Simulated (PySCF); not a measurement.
## Exercise with solution: dipole moment from atomic charges

C₂H₄F₂Si, SMILES [SiH2](/C=C\F)F. Atoms are numbered in the order given.

```xyz
9

F      1.8264     0.9008    -1.0094
C      1.7415    -0.3223    -0.4537
C      0.6117    -0.7430     0.1166
Si    -0.9328     0.2991     0.1993
F     -2.0715    -0.6069     0.9398
H      2.6847    -0.8697    -0.5431
H      0.6245    -1.7499     0.5466
H     -1.4341     0.6523    -1.1514
H     -0.7290     1.5271     1.0066
```

Geometry: TPSSh-D3(BJ)/def2-SVP. The structure was generated by enumeration; whether it is a known compound was not checked. One conformer was computed; it need not be the lowest.

Charges (e) from PBE/def2-TZVP in PySCF:

| atom | ESP fit | Mulliken |
|---|---|---|
| F1 | -0.102 | -0.154 |
| C2 | 0.010 | 0.077 |
| C3 | -0.383 | -0.287 |
| Si4 | 0.564 | 0.477 |
| F5 | -0.267 | -0.302 |
| H6 | 0.156 | 0.117 |
| H7 | 0.189 | 0.138 |
| H8 | -0.082 | -0.033 |
| H9 | -0.085 | -0.033 |

The dipole moment of the full density is 1.78 D.

Task: What dipole moment does each set of point charges give, and which comes closer to that of the density?

Result: 
μ = Σ q r, and 1 e Å = 4.8032 D.
ESP fit: Σ q r = (0.340, -0.129, -0.057) e Å, |μ| = 1.77 D.
Mulliken: Σ q r = (0.330, -0.040, -0.085) e Å, |μ| = 1.65 D.
ESP fit comes closer in size. Point charges leave out the atoms' own dipoles (lone pairs, polarised bonds); fits to the potential absorb them, partitions of the density don't.
